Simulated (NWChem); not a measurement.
Molecule: CBCl₂NO; SMILES O=C=NB(Cl)Cl

```xyz
6

B      0.0020     0.4358     0.0000
Cl    -1.5241     1.2961     0.0000
Cl     1.5018     1.3405     0.0000
N      0.0226    -0.9643     0.0000
C      0.0167    -2.1622     0.0000
O      0.0145    -3.3252     0.0000
```
Atoms are numbered in this order, from 1.

All runs: NWChem. All runs use the structure optimised with PBE0/def2-SVP. B3LYP is NWChem's, with the RPA form of VWN correlation. Static field.

| level | isotropic polarisability (bohr³) | anisotropy (bohr³) |
|---|---|---|
| PBE/aug-cc-pVDZ | 67.5 | 46.8 |
| B3LYP/aug-cc-pVDZ | 65.0 | 43.8 |
| BHandHLYP/aug-cc-pVDZ | 61.9 | 40.2 |
